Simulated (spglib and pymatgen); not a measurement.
```yaml
crystal:
  lattice:
    - [2.36605, -8.00598, 0.00000]
    - [2.36605, 8.00598, 0.00000]
    - [0.00000, 0.00000, 13.27334]
  atoms:
    - { symbol: Yb, position: [0.90181, 0.09819, 0.09767] }
    - { symbol: Yb, position: [0.09819, 0.90181, 0.90233] }
    - { symbol: Yb, position: [0.09819, 0.90181, 0.59767] }
    - { symbol: Yb, position: [0.90181, 0.09819, 0.40233] }
    - { symbol: Yb, position: [0.90192, 0.09808, 0.75000] }
    - { symbol: Yb, position: [0.09808, 0.90192, 0.25000] }
    - { symbol: Co, position: [0.29489, 0.70511, 0.25000] }
    - { symbol: Co, position: [0.70511, 0.29489, 0.75000] }
    - { symbol: Sn, position: [0.75521, 0.24479, 0.57065] }
    - { symbol: Sn, position: [0.24479, 0.75521, 0.42935] }
    - { symbol: Sn, position: [0.24479, 0.75521, 0.07065] }
    - { symbol: Sn, position: [0.75521, 0.24479, 0.92935] }
    - { symbol: Sn, position: [0.42668, 0.57332, 0.57686] }
    - { symbol: Sn, position: [0.57332, 0.42668, 0.42314] }
    - { symbol: Sn, position: [0.57332, 0.42668, 0.07686] }
    - { symbol: Sn, position: [0.42668, 0.57332, 0.92314] }
    - { symbol: Sn, position: [0.73133, 0.26867, 0.25000] }
    - { symbol: Sn, position: [0.26867, 0.73133, 0.75000] }
    - { symbol: Sn, position: [0.45374, 0.54626, 0.25000] }
    - { symbol: Sn, position: [0.54626, 0.45374, 0.75000] }
```

Compute the reciprocal basis b1, b2, b3 (a_i·b_j = 2π δ_ij).

rows in 1/Å:
```
 1.3278  -0.3924   0.0000
 1.3278   0.3924   0.0000
 0.0000   0.0000   0.4734
```

Zone volume 0.4933 Å⁻³.

Reduce the Γ-centred 10×10×4 Monkhorst–Pack mesh by symmetry and time reversal: how many points are left?

93 of 400.

Coordinates from mp-569975 of the Materials Project (computed, not measured). (spglib and pymatgen; tolerance 0.01 Å.)
